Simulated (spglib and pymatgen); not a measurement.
# Mn₂GeO₄: a form to analyse

Space group Imma (No. 74); a = 6.118 Å, b = 12.294 Å, c = 8.886 Å, α = 90.00°, β = 90.00°, γ = 90.00°

```json
[
 {"atom": "Mn", "site": "4a", "symmetry": "2/m..", "x": "0.0000", "y": "0.0000", "z": "0.0000"},
 {"atom": "Mn", "site": "4e", "symmetry": "mm2", "x": "0.0000", "y": "0.7500", "z": "0.0321"},
 {"atom": "Mn", "site": "8g", "symmetry": ".2.", "x": "0.2500", "y": "0.1270", "z": "0.2500"},
 {"atom": "Ge", "site": "8h", "symmetry": "m..", "x": "0.0000", "y": "0.1190", "z": "0.6161"},
 {"atom": "O", "site": "16j", "symmetry": "1", "x": "0.2423", "y": "0.1231", "z": "0.5046"},
 {"atom": "O", "site": "8h", "symmetry": "m..", "x": "0.0000", "y": "0.0080", "z": "0.7460"},
 {"atom": "O", "site": "4e", "symmetry": "mm2", "x": "0.0000", "y": "0.2500", "z": "0.2139"},
 {"atom": "O", "site": "4e", "symmetry": "mm2", "x": "0.0000", "y": "0.2500", "z": "0.7196"}
]
```

Primitive lattice vectors (Å):
```
-3.0590   6.1471   4.4430
 3.0590  -6.1471   4.4430
 3.0590   6.1471  -4.4430
```

### Question
Give the reciprocal lattice vectors (with 2π) and the volume of the Brillouin zone.

### Answer
rows in 1/Å:
```
0.0000  0.5111  0.7071
1.0270  0.0000  0.7071
1.0270  0.5111  0.0000
```

Zone volume 0.7423 Å⁻³.

### Question
How many irreducible k-points remain of a Γ-centred 5×5×5 mesh, with time reversal?

### Answer
27 of 125.

Coordinates from mp-22781 of the Materials Project (computed, not measured). Analysis: spglib and pymatgen, 0.01 Å.
